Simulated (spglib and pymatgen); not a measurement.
Space group P4/mbm (No. 127); a = b = 7.571 Å, c = 4.328 Å, α = β = γ = 90.00°

```json
[
 {"atom": "Nd", "site": "4h", "symmetry": "m.2m", "x": "0.1803", "y": "0.3197", "z": "0.5000"},
 {"atom": "In", "site": "2a", "symmetry": "4/m..", "x": "0.0000", "y": "0.0000", "z": "0.0000"},
 {"atom": "Ge", "site": "4g", "symmetry": "m.2m", "x": "0.3831", "y": "0.1169", "z": "0.0000"}
]
```

Problem. Generate every atomic position in the conventional cell.

Solution. 10 atoms, in fractional coordinates:

```csv
atom,x,y,z
Nd,0.1803,0.3197,0.5000
Nd,0.3197,0.8197,0.5000
Nd,0.6803,0.1803,0.5000
Nd,0.8197,0.6803,0.5000
In,0.0000,0.0000,0.0000
In,0.5000,0.5000,0.0000
Ge,0.1169,0.6169,0.0000
Ge,0.3831,0.1169,0.0000
Ge,0.6169,0.8831,0.0000
Ge,0.8831,0.3831,0.0000
```

Structure: Materials Project mp-20575, relaxed with DFT. By spglib and pymatgen, symprec 0.01 Å.
